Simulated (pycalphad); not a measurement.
All values are pycalphad results on the COST 507 light-alloy database (1999) (1 atm), not direct measurements. The data set is of 1999 and partly superseded. Kinetics are ignored, which matters at the lower temperatures.

Molar enthalpy of Ti-49.44Ta (wt.%) in equilibrium (SER reference):

| T (°C) | H (kJ/mol) | phases |
|---|---|---|
| 2577 | 113.08 | liquid |
| 2457 | 107.66 | liquid |
| 2337 | 102.24 | liquid |
| 2217 | 96.84 | liquid |
| 2097 | 91.46 | liquid |
| 1977 | 86.10 | liquid |
| 1937 | 84.31 | liquid |
| 1857 | 71.97 | liquid + bcc |
| 1817 | 61.63 | bcc |
| 1777 | 60.10 | bcc |
| 1737 | 58.60 | bcc |
| 1617 | 54.22 | bcc |
| 1497 | 50.03 | bcc |
| 1377 | 46.02 | bcc |
| 1257 | 42.15 | bcc |
| 1137 | 38.41 | bcc |
| 1017 | 34.79 | bcc |
| 897 | 31.25 | bcc |
| 777 | 27.77 | bcc |
| 657 | 23.08 | bcc + hcp |
| 537 | 15.98 | hcp + bcc |
| 417 | 11.67 | hcp + bcc |
| 297 | 7.76 | hcp + bcc |

Cooling from 1937 °C to 1817 °C, across the freezing range, releases 22.7 kJ/mol, or 302 J/g. The slope is 45 J/(mol K) in the liquid and 38 J/(mol K) just below the solidus, where it includes any heat of precipitation. Liquidus 1906 °C, solidus 1822 °C. Changes were sought between steps of 40 K, so a narrower field can be missed.
